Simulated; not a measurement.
**S on Au(111): change of the work function**

How does S on the fcc site change the work function of Au(111) as the layer fills?

Program: an electronic-structure code. Level of theory: plane-wave DFT, PBE, built-in PAW. Results are calculated unless marked as measured.

## Step 1: Starting point

The cell holds 4 atoms: 4 Au. Its edges and angles: a = 2.885 Å, b = 2.885 Å, c = 25.067 Å, α = 90.0°, β = 90.0°, γ = 60.0°. Vacuum lies along c.

## Step 2: The clean slab

The bare slab comes first, as the zero from which every change is counted. The two lowest layers are held at bulk places and the upper ones relax. The dipole correction removes the false field that a one-sided slab makes across the periodic vacuum, so each face gets a flat vacuum level of its own.

input.yaml reads:

```yaml
crystal:
  lattice:
    - [2.8849956672, 0.0, 0.0]
    - [1.4424978336, 2.4984795376, 0.0]
    - [0.0, 0.0, 25.0667672949]
  atoms:
    - { symbol: Au, position: [0.0, 0.0, 0.3590411118] }
    - { symbol: Au, position: [0.3333333333, 0.3333333333, 0.4530137039] }
    - { symbol: Au, position: [0.6666666667, 0.6666666667, 0.5469862961] }
    - { symbol: Au, position: [0.0, 0.0, 0.6409588882] }
kpoints:
  mp_grid: { grid: [12, 12, 1] }
hamiltonian:
  xc: pbe
scf:
  occupations: { method: fermi_dirac, width: 0.1 }
  convergence: { dr2_threshold: 1.0e-08 }
efield:
  axis: 3
  dipole_correction: true
  ramp_position: 0.97
  ramp_width: 0.06
relax:
  f_tol: 0.02
  max_steps: 60
  constraints: [{ sites: [0, 1] }]
output:
  write_potential: true
  write_density: true
  volumetric_format: npy
```

On the command line:

```bash
> dft run input.yaml --threads 4 --pin off --max-ram 16384MiB --backend cpu --events-out ev --progress --plain --runs-dir out
```

Numbers of over 12 decimals in the logs are rounded to 6 here.

The program printed:

```text
Engine: dft, aarch64-unknown-linux-gnu
Pseudopotentials: kind: paw
Pseudopotential: Au, paw, valence charge 19, recommended cutoff 420 eV (normal), Au.paw
Functional definition: PBE
  parameter kappa = 0.804
  parameter beta = 0.066725
  exchange = pbe_x(kappa = kappa, mu = beta*pi^2/3)
  correlation = pbe_c(beta = beta)
Crystal: 4 atoms, lattice volume = 180.684 Å³
Basis set: ecut = 420 eV, 3551 PW (Γ), exchange–correlation on 40×40×360 points (8 copies of the dense FFT grid, shifted against one another)
Bands: 46, of which v1, the nominal top of the filled ones, is band 38 counted from 1 (37 counted from 0)
Symmetry: 6 space group operations
k-points: 19 of 144 (time reversal used)
Non-local potential: Au, projectors of the file, l = 0: 3, l = 1: 2, l = 2: 2, l = 3: 1
PAW form: soft (Blöchl's): semilocal exchange-correlation on the pseudo side does not see the compensation charge
PAW one-centre angular grid: Au, 590 points (default); XC on 64 Gauss nodes
Initial density: superposition of atomic densities (neutral atoms: chi_scale 0, normalization atom), corrected by the library's trained network
Initial wavefunctions: pseudopotential atomic-orbital guess
Functional: x = pbe(κ = 0.804, μ = 0.219515), c = pbe(β = 0.066725)
SCF iter   1: F=—  HF=-52596.643584 eV  |F-HF|=—  |Δ(HF+E_count)|=         —  Δρ=2.65e-3  dr2=1.90e-1  ethr=1.77e-3  p=0.000 e·Å  D=2.37e-14 V/Å  ΔV_dip=-0.00 eV  dr2_dipole=3.35e-8  V_vac-E_F(+/−)=4.66/4.66 eV  ⟨swp⟩=8.5  Hψ=3805  notcnv=0  defer=13
efield: sawtooth ramp at fractional position 0.9700 (set: `efield.ramp_position`, or a place that a band, a saddle search or an elastic batch's reference lends), width 0.0600; the density the first Hamiltonian is built on has a dipole p = 0.000 e·Å; the dipole correction subtracts the counter field D = 2.37e-14 V/Å, which shifts the + side's vacuum level by -0.00 eV against the − side's; the planar-averaged density in the ramp window peaks in size at 8.1e-6 e/Å³
preconditioner: auto → LDOS  [metal: Δε(μ)=0.172 eV  Ē_g=9.110 eV  σ=0.100 eV  W_gap=0.38  n_scr=18 (ndim 8)  ℏωp=18.3 eV  f_vac=0.579  D(μ)=1.84/eV (n_scr^D=10)  β→1.0]
SCF iter   2: F=—  HF=-52596.644385 eV  |F-HF|=—  |Δ(HF+E_count)|=   8.01e-4  Δρ=2.54e-3  dr2=2.99e-2  ethr=2.50e-4  p=-0.000 e·Å  D=-4.26e-5 V/Å  ΔV_dip=0.00 eV  dr2_dipole=1.06e-8  V_vac-E_F(+/−)=5.15/5.15 eV  ⟨swp⟩=2.2  Hψ=1469  notcnv=0  defer=30
SCF iter   3: F=—  HF=-52596.638968 eV  |F-HF|=—  |Δ(HF+E_count)|=   5.42e-3  Δρ=5.04e-4  dr2=1.80e-3  ethr=3.94e-5  p=-0.000 e·Å  D=-1.46e-5 V/Å  ΔV_dip=0.00 eV  dr2_dipole=1.40e-8  V_vac-E_F(+/−)=5.06/5.05 eV  ⟨swp⟩=2.0  Hψ=1309  notcnv=0  defer=30
SCF iter   4: F=—  HF=-52596.638909 eV  |F-HF|=—  |Δ(HF+E_count)|=   5.84e-5  Δρ=2.39e-4  dr2=4.64e-4  ethr=2.37e-6  p=-0.000 e·Å  D=-5.95e-6 V/Å  ΔV_dip=0.00 eV  dr2_dipole=7.80e-11  V_vac-E_F(+/−)=5.08/5.08 eV  ⟨swp⟩=2.3  Hψ=1444  notcnv=0  defer=30
SCF iter   5: F=—  HF=-52596.638839 eV  |F-HF|=—  |Δ(HF+E_count)|=   7.03e-5  Δρ=6.27e-5  dr2=1.28e-5  ethr=6.10e-7  p=-0.000 e·Å  D=-2.82e-6 V/Å  ΔV_dip=0.00 eV  dr2_dipole=2.92e-11  V_vac-E_F(+/−)=5.09/5.09 eV  ⟨swp⟩=2.1  Hψ=1264  notcnv=0  defer=30
SCF iter   6: F=—  HF=-52596.638844 eV  |F-HF|=—  |Δ(HF+E_count)|=   5.10e-6  Δρ=1.93e-5  dr2=5.64e-7  ethr=1.69e-8  p=-0.000 e·Å  D=-1.44e-6 V/Å  ΔV_dip=0.00 eV  dr2_dipole=5.84e-11  V_vac-E_F(+/−)=5.09/5.09 eV  ⟨swp⟩=3.1  Hψ=1625  notcnv=0  defer=30
SCF iter   7: F=—  HF=-52596.638889 eV  |F-HF|=—  |Δ(HF+E_count)|=   4.47e-5  Δρ=6.30e-6  dr2=5.34e-8  ethr=7.43e-10  p=-0.000 e·Å  D=-6.30e-7 V/Å  ΔV_dip=0.00 eV  dr2_dipole=1.48e-11  V_vac-E_F(+/−)=5.09/5.09 eV  ⟨swp⟩=2.1  Hψ=1289  notcnv=0  defer=30
SCF iter   8: F=-52596.638889 eV  HF=-52596.638889 eV  |F-HF|=8.84e-9  |Δ(HF+E_count)|=   2.57e-7  Δρ=1.33e-6  dr2=2.77e-9  ethr=1.32e-11  p=-0.000 e·Å  D=-8.92e-8 V/Å  ΔV_dip=0.00 eV  dr2_dipole=6.00e-13  V_vac-E_F(+/−)=5.09/5.09 eV  ⟨swp⟩=10.5  Hψ=6252  notcnv=0
SCF 1 converged in 8 iterations: F = -52596.638889 eV  dr2 = 2.77e-9
  greatest PAW one-centre occupation: 1.000 electrons in one spin orbital (limit 2), on the Au atom at site 0 (counted from 0), in its partial waves of l = 0
relax step   1: F+E_penalty+E_count = -52596.63888925 eV  Δ(F+E_penalty+E_count) = +0.000e0 eV  max|allowed force component| = 4.529e-1 eV/Å  Δτ_max = 0.0000 Å  (8 SCF iters, accepted)
Initial density: handed on by an earlier stage of this run
Initial wavefunctions: those handed on with the density
iter 1 solved again at ethr=6.60e-5 eV; its pass at ethr=3.10e-3 eV (dr2=5.02e-2 eV) is discarded
SCF iter   1: F=—  HF=-52596.690389 eV  |F-HF|=—  |Δ(HF+E_count)|=         —  Δρ=5.26e-3  dr2=5.37e-2  ethr=6.60e-5  p=0.000 e·Å  D=2.11e-6 V/Å  ΔV_dip=-0.00 eV  dr2_dipole=6.16e-4  V_vac-E_F(+/−)=5.11/5.11 eV  ⟨swp⟩=2.0  Hψ=3735  notcnv=0  defer=19
efield: sawtooth ramp at fractional position 0.9700 (set: `efield.ramp_position`, or a place that a band, a saddle search or an elastic batch's reference lends), width 0.0600; the density the first Hamiltonian is built on has a dipole p = 0.000 e·Å; the dipole correction subtracts the counter field D = 2.11e-6 V/Å, which shifts the + side's vacuum level by -0.00 eV against the − side's; the planar-averaged density in the ramp window peaks in size at 1.2e-5 e/Å³
preconditioner: auto → LDOS  [metal: Δε(μ)=0.042 eV  Ē_g=9.104 eV  σ=0.100 eV  W_gap=0.10  n_scr=18 (ndim 8)  ℏωp=18.3 eV  f_vac=0.572  D(μ)=2.06/eV (n_scr^D=10)  β→1.0]
SCF iter   2: F=—  HF=-52596.694778 eV  |F-HF|=—  |Δ(HF+E_count)|=   4.39e-3  Δρ=3.93e-3  dr2=9.20e-2  ethr=6.60e-5  p=0.004 e·Å  D=3.99e-3 V/Å  ΔV_dip=-0.10 eV  dr2_dipole=1.25e-2  V_vac-E_F(+/−)=4.99/5.09 eV  ⟨swp⟩=2.4  Hψ=1486  notcnv=0  defer=19
SCF iter   3: F=—  HF=-52596.676926 eV  |F-HF|=—  |Δ(HF+E_count)|=   1.79e-2  Δρ=6.43e-4  dr2=3.08e-3  ethr=6.60e-5  p=-0.002 e·Å  D=-1.74e-3 V/Å  ΔV_dip=0.04 eV  dr2_dipole=9.43e-4  V_vac-E_F(+/−)=5.14/5.10 eV  ⟨swp⟩=2.1  Hψ=1442  notcnv=0  defer=19
SCF iter   4: F=—  HF=-52596.676902 eV  |F-HF|=—  |Δ(HF+E_count)|=   2.43e-5  Δρ=3.74e-4  dr2=7.20e-4  ethr=4.05e-6  p=-0.002 e·Å  D=-2.42e-3 V/Å  ΔV_dip=0.06 eV  dr2_dipole=5.96e-5  V_vac-E_F(+/−)=5.15/5.09 eV  ⟨swp⟩=2.1  Hψ=1311  notcnv=0  defer=22
SCF iter   5: F=—  HF=-52596.676753 eV  |F-HF|=—  |Δ(HF+E_count)|=   1.49e-4  Δρ=7.00e-5  dr2=3.56e-5  ethr=9.47e-7  p=-0.003 e·Å  D=-3.00e-3 V/Å  ΔV_dip=0.08 eV  dr2_dipole=5.36e-6  V_vac-E_F(+/−)=5.17/5.09 eV  ⟨swp⟩=2.1  Hψ=1300  notcnv=0  defer=22
[...]
efield: sawtooth ramp at fractional position 0.9700 (set: `efield.ramp_position`, or a place that a band, a saddle search or an elastic batch's reference lends), width 0.0600; the density the first Hamiltonian is built on has a dipole p = -0.003 e·Å; the dipole correction subtracts the counter field D = -2.99e-3 V/Å, which shifts the + side's vacuum level by +0.08 eV against the − side's; the planar-averaged density in the ramp window peaks in size at 1.1e-5 e/Å³
preconditioner: auto → LDOS  [metal: Δε(μ)=0.030 eV  Ē_g=9.090 eV  σ=0.100 eV  W_gap=0.07  n_scr=18 (ndim 8)  ℏωp=18.3 eV  f_vac=0.571  D(μ)=2.08/eV (n_scr^D=10)  β→1.0]
SCF iter   2: F=—  HF=-52596.680183 eV  |F-HF|=—  |Δ(HF+E_count)|=   3.19e-5  Δρ=1.03e-3  dr2=4.91e-3  ethr=7.51e-6  p=-0.001 e·Å  D=-1.07e-3 V/Å  ΔV_dip=0.03 eV  dr2_dipole=1.07e-3  V_vac-E_F(+/−)=5.12/5.09 eV  ⟨swp⟩=2.3  Hψ=1669  notcnv=0  defer=32
SCF iter   3: F=—  HF=-52596.679185 eV  |F-HF|=—  |Δ(HF+E_count)|=   9.98e-4  Δρ=1.75e-4  dr2=8.20e-5  ethr=6.46e-6  p=-0.003 e·Å  D=-2.60e-3 V/Å  ΔV_dip=0.07 eV  dr2_dipole=9.63e-6  V_vac-E_F(+/−)=5.16/5.09 eV  ⟨swp⟩=2.0  Hψ=1319  notcnv=0  defer=32
SCF iter   4: F=—  HF=-52596.679167 eV  |F-HF|=—  |Δ(HF+E_count)|=   1.78e-5  Δρ=6.40e-5  dr2=1.93e-5  ethr=1.08e-7  p=-0.003 e·Å  D=-2.59e-3 V/Å  ΔV_dip=0.06 eV  dr2_dipole=7.14e-6  V_vac-E_F(+/−)=5.15/5.09 eV  ⟨swp⟩=3.1  Hψ=1610  notcnv=0  defer=32
SCF iter   5: F=—  HF=-52596.679194 eV  |F-HF|=—  |Δ(HF+E_count)|=   2.68e-5  Δρ=3.22e-5  dr2=5.78e-6  ethr=2.54e-8  p=-0.003 e·Å  D=-2.71e-3 V/Å  ΔV_dip=0.07 eV  dr2_dipole=1.92e-6  V_vac-E_F(+/−)=5.16/5.09 eV  ⟨swp⟩=2.3  Hψ=1097  notcnv=0  defer=32
SCF iter   6: F=—  HF=-52596.679242 eV  |F-HF|=—  |Δ(HF+E_count)|=   4.82e-5  Δρ=7.79e-6  dr2=3.31e-7  ethr=7.61e-9  p=-0.003 e·Å  D=-2.76e-3 V/Å  ΔV_dip=0.07 eV  dr2_dipole=1.31e-7  V_vac-E_F(+/−)=5.16/5.09 eV  ⟨swp⟩=2.6  Hψ=1366  notcnv=0  defer=32
SCF iter   7: F=-52596.679242 eV  HF=-52596.679242 eV  |F-HF|=2.74e-8  |Δ(HF+E_count)|=   1.23e-9  Δρ=2.02e-6  dr2=8.87e-9  ethr=1.32e-11  p=-0.003 e·Å  D=-2.78e-3 V/Å  ΔV_dip=0.07 eV  dr2_dipole=7.36e-10  V_vac-E_F(+/−)=5.16/5.09 eV  ⟨swp⟩=8.9  Hψ=6680  notcnv=0
SCF 3 converged in 7 iterations: F = -52596.679242 eV  dr2 = 8.87e-9
relax step   3: F+E_penalty+E_count = -52596.67924179 eV  Δ(F+E_penalty+E_count) = -2.442e-3 eV  max|allowed force component| = 3.338e-2 eV/Å  Δτ_max = 0.0445 Å  (7 SCF iters, accepted)
SCF iter   1: F=—  HF=-52596.679325 eV  |F-HF|=—  |Δ(HF+E_count)|=         —  Δρ=2.15e-4  dr2=1.30e-4  ethr=1.62e-6  p=-0.003 e·Å  D=-2.78e-3 V/Å  ΔV_dip=0.07 eV  dr2_dipole=2.24e-5  V_vac-E_F(+/−)=5.16/5.09 eV  ⟨swp⟩=3.0  Hψ=1833  notcnv=0  defer=33
efield: sawtooth ramp at fractional position 0.9700 (set: `efield.ramp_position`, or a place that a band, a saddle search or an elastic batch's reference lends), width 0.0600; the density the first Hamiltonian is built on has a dipole p = -0.003 e·Å; the dipole correction subtracts the counter field D = -2.78e-3 V/Å, which shifts the + side's vacuum level by +0.07 eV against the − side's; the planar-averaged density in the ramp window peaks in size at 1.2e-5 e/Å³
preconditioner: auto → LDOS  [metal: Δε(μ)=0.025 eV  Ē_g=9.092 eV  σ=0.100 eV  W_gap=0.06  n_scr=18 (ndim 8)  ℏωp=18.3 eV  f_vac=0.571  D(μ)=2.08/eV (n_scr^D=10)  β→1.0]
SCF iter   2: F=—  HF=-52596.679299 eV  |F-HF|=—  |Δ(HF+E_count)|=   2.61e-5  Δρ=1.39e-4  dr2=8.08e-5  ethr=1.71e-7  p=-0.003 e·Å  D=-3.01e-3 V/Å  ΔV_dip=0.08 eV  dr2_dipole=1.09e-5  V_vac-E_F(+/−)=5.17/5.09 eV  ⟨swp⟩=2.6  Hψ=1757  notcnv=0  defer=33
SCF iter   3: F=—  HF=-52596.679293 eV  |F-HF|=—  |Δ(HF+E_count)|=   5.89e-6  Δρ=2.59e-5  dr2=1.41e-6  ethr=1.06e-7  p=-0.003 e·Å  D=-2.83e-3 V/Å  ΔV_dip=0.07 eV  dr2_dipole=1.27e-7  V_vac-E_F(+/−)=5.16/5.09 eV  ⟨swp⟩=2.0  Hψ=1266  notcnv=0  defer=33
SCF iter   4: F=—  HF=-52596.679345 eV  |F-HF|=—  |Δ(HF+E_count)|=   5.24e-5  Δρ=7.47e-6  dr2=1.30e-7  ethr=1.86e-9  p=-0.003 e·Å  D=-2.85e-3 V/Å  ΔV_dip=0.07 eV  dr2_dipole=3.26e-9  V_vac-E_F(+/−)=5.16/5.09 eV  ⟨swp⟩=2.8  Hψ=1607  notcnv=0  defer=33
SCF iter   5: F=-52596.679345 eV  HF=-52596.679345 eV  |F-HF|=1.63e-8  |Δ(HF+E_count)|=   1.80e-9  Δρ=1.58e-6  dr2=5.83e-9  ethr=1.32e-11  p=-0.003 e·Å  D=-2.84e-3 V/Å  ΔV_dip=0.07 eV  dr2_dipole=1.44e-10  V_vac-E_F(+/−)=5.16/5.09 eV  ⟨swp⟩=8.5  Hψ=6508  notcnv=0
SCF 4 converged in 5 iterations: F = -52596.679345 eV  dr2 = 5.83e-9
relax step   4: F+E_penalty+E_count = -52596.67934504 eV  Δ(F+E_penalty+E_count) = -1.032e-4 eV  max|allowed force component| = 3.321e-4 eV/Å  Δτ_max = 0.0072 Å  (5 SCF iters, accepted)
NSCF: frozen V_eff on 19 k-points
the band table was solved once a step of the walk had ended and its energy, with any forces and stress, was formed, with the checks that follow a solve (4848 applications of the Hamiltonian). They found nothing against the state; the energy, forces and stress were not computed again (output.eigenvalues in the input reference)
WARN: The input density's exchange-correlation potential varies sharply where the density is thin. Do not read a vacuum level from v_tot or v_xc, or from such a field of the output density. On a cell that repeats whose density bears no net charge and no dipole along the vacuum's axis use v_es (v_loc + v_h of the components); under efield.dipole_correction with no amplitude use v_es + v_field, which holds any external [...]
SCF converged after 5 iterations
Free energy (F): -52596.679345 eV
Harris-Foulkes:  -52596.679345 eV  (|F-HF|=1.63e-8)
Internal energy: -52596.616976 eV  (E = F + TS)
E sigma→0 (E₀):  -52596.648161 eV
Entropy (-TS):   -0.062369 eV (-15.592 meV/atom)
Fermi energy:    4.576791 eV
Dipole field:    D = -0.002861 V/Å  (p = -0.002856 e·Å, saw-weighted, corrected)
Work function:   Φ+ = 5.1611 eV   Φ− = 5.0894 eV
Levels:          The Fermi level and band energies are counted from a zero that moves with the ramp; work functions are not
--- Per-component energies (eV) ---
  E_band       = -2028.269013
  E_kinetic    = 2417.174752
  E_local      = -123812.545826  (includes V_loc(G=0)·N_el)
  E_nonlocal   = 297.482365
  E_hartree    = 60807.441548
  E_xc         = -909.996381
  E_vxc        = -1098.008811  (∫ρ·V_xc dr)
  E_paw        = -38827.364877  (= ΣΔE_a)
  E_vpaw       = -1447.265217  (= ΣTr[D̂ρ^β])
  E_aug_tail   = 0.005791  (compensation charges beyond the density's cutoff)
  E_efield     = 0.000004  (sawtooth field / dipole correction)
  E_vefield    = 0.016680  (∫n·V_field dr)
  E_ewald      = 47431.185648
  E_smearing   = -0.062369  (= −TS)
  E_closure    = 0.000000  (closes the sum)
  Σ components = -52596.679345   (vs F -52596.679345, Δ=0.00e0)
--- Forces (eV/Å), atoms counted from 1 ---
  atom   1  Au    -0.00000000     0.00000000    -0.46100368
  atom   2  Au     0.00000000    -0.00000000     0.46099689
  atom   3  Au     0.00000000    -0.00000000    -0.00028474
  atom   4  Au     0.00000000    -0.00000000     0.00033215
  max |Σ_I F_I| component: 4.06e-5 eV/Å
--- Band table (eV; the first three rows and the last of 19) ---
  k-point 0: bands = [... 34 lower, 1.7691, 2.2535, 2.2535, 2.5120, 2.5120, 3.2454, 4.5875, 8.8871, ... 4 higher]
  k-point 1: bands = [... 34 lower, 1.7913, 1.9875, 2.2470, 2.3346, 2.5176, 3.6533, 5.1813, 8.9999, ... 4 higher]
  k-point 2: bands = [... 34 lower, 1.7371, 1.7451, 2.2250, 2.5297, 2.6213, 4.3338, 6.3960, 9.3547, ... 4 higher]
  k-point 18: bands = [... 34 lower, 2.3516, 2.3787, 7.4935, 7.5162, 7.5524, 8.1112, 9.4211, 9.4522, ... 4 higher]
--- Relaxed structure (4 steps of the walk, 4 accepted, 0 SCFs on fresh bases) ---
  F+E_penalty+E_count = -52596.67934504 eV   max|allowed force component| = 3.321e-4 eV/Å
  atoms:
    - { symbol: Au, position: [0.0, 0.0, 0.359041] }
    - { symbol: Au, position: [0.333333, 0.333333, 0.453014] }
    - { symbol: Au, position: [0.666667, 0.666667, 0.550234] }
    - { symbol: Au, position: [1.4451660324752276e-17, 0, 0.649948] }
```

The job ended after 15 s (4 threads of Arm Neoverse V1, shared host; peak memory 0.51 GiB; 57 s of CPU time).

Relaxation path:

| step | energy less that of the first step (eV) | largest force component (eV/Å) |
| --- | --- | --- |
| 1 | 0.0000 | 0.4529 |
| 2 | -0.0379 | 0.1601 |
| 3 | -0.0404 | 0.0334 |
| 4 | -0.0405 | 0.0003 |

Forces are held to the 6 operations that the run works with; a distortion that breaks them can't arise in this run.

The atoms that moved most (Å):

| atom | dx | dy | dz | length |
| --- | --- | --- | --- | --- |
| Au4 | 0.000 | 0.000 | 0.225 | 0.225 |
| Au3 | 0.000 | 0.000 | 0.081 | 0.081 |

The relaxed structure:

```cif
data_structure
_symmetry_space_group_name_H-M 'P 1'
_symmetry_Int_Tables_number 1
_cell_length_a 2.8850
_cell_length_b 2.8850
_cell_length_c 25.0668
_cell_angle_alpha 90.000
_cell_angle_beta 90.000
_cell_angle_gamma 60.000
_cell_volume 180.68
loop_
_atom_site_label
_atom_site_type_symbol
_atom_site_fract_x
_atom_site_fract_y
_atom_site_fract_z
_atom_site_occupancy
Au1 Au 0.00000 0.00000 0.35904 1
Au2 Au 0.33333 0.33333 0.45301 1
Au3 Au 0.66667 0.66667 0.55023 1
Au4 Au 0.00000 0.00000 0.64995 1
```

This step gave:

```yaml
energy_at_zero_smearing: -52596.6482 eV
work_function_upper_face: 5.161 eV
work_function_lower_face: 5.089 eV
dipole_along_the_normal: -0.002856 e·Å
step_between_the_vacuum_levels: 0.07171 eV
```

Running mean over 2.356 Å of the planar mean; the ramp of the sawtooth is left out. Electron's electrostatic potential energy less the Fermi level against z:

| z (Å) | electron's electrostatic potential energy less the Fermi level (eV) |
| --- | --- |
| 3.5 | 5.09 |
| 4.0 | 5.09 |
| 4.5 | 5.09 |
| 5.0 | 5.09 |
| 5.5 | 5.07 |
| 6.0 | 5.03 |
| 6.5 | 4.84 |
| 7.0 | 4.02 |
| 7.5 | 1.06 |
| 8.0 | -3.47 |
| 8.5 | -7.10 |
| 9.0 | -8.30 |
| 9.5 | -8.57 |
| 10.0 | -8.66 |
| 10.5 | -8.70 |
| 11.0 | -8.73 |
| 11.5 | -8.66 |
| 12.0 | -8.28 |
| 12.5 | -8.00 |
| 13.0 | -8.13 |
| 13.5 | -8.52 |
| 14.0 | -8.47 |
| 14.5 | -7.78 |
| 15.0 | -7.31 |
| 15.5 | -7.54 |
| 16.0 | -8.13 |
| 16.5 | -7.87 |
| 17.0 | -5.77 |
| 17.5 | -1.46 |
| 18.0 | 2.69 |
| 18.5 | 4.60 |
| 19.0 | 5.02 |
| 19.5 | 5.13 |
| 20.0 | 5.15 |
| 20.5 | 5.16 |
| 21.0 | 5.16 |
| 21.5 | 5.16 |
| 22.0 | 5.16 |

The relaxation took 4 steps and lowered the energy by 0.040 eV; the largest force on the free atoms ends at 3.3e-4 eV/Å.

The work function of the upper face is 5.16 eV.

(Continued in part 2 of 4.)

[Logs are printed without paths, hosts, clocks, repeated set-up lines and the standing remarks that a program may print on its own settings, such as how far it seeks lower states.]

[Hosts, paths, dates, database ids (printed as entryN), source tags and the programs' standing remarks are cut or masked in the printed files.]

[Maps of the electrostatic potential energy from the program leave out the sawtooth potential of an applied field or a dipole correction, so their vacuum need not be flat; planar profiles and work functions include it.]
